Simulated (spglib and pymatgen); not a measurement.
```
CELL_PARAMETERS angstrom
      7.01080     0.00000     0.00000
      0.00000     4.68568     0.00000
      0.00000     0.00000     8.62705
ATOMIC_POSITIONS crystal
  Tm 0.35649 0.25000 0.92027
  Tm 0.64351 0.75000 0.07973
  Tm 0.14351 0.75000 0.42027
  Tm 0.85649 0.25000 0.57973
  Tm 0.48988 0.25000 0.33285
  Tm 0.51012 0.75000 0.66715
  Tm 0.01012 0.75000 0.83285
  Tm 0.98988 0.25000 0.16715
  Pt 0.75943 0.25000 0.90599
  Pt 0.24057 0.75000 0.09401
  Pt 0.74057 0.75000 0.40599
  Pt 0.25943 0.25000 0.59401
```

Compute the reciprocal basis b1, b2, b3 (a_i·b_j = 2π δ_ij).

rows in 1/Å:
```
0.8962  0.0000  0.0000
0.0000  1.3409  0.0000
0.0000  0.0000  0.7283
```

Zone volume 0.8753 Å⁻³.

How many irreducible k-points remain of a Γ-centred 6×10×6 mesh, with time reversal?

96 of 360.

Structure: Materials Project mp-1102133, relaxed with DFT. By spglib and pymatgen, symprec 0.01 Å.
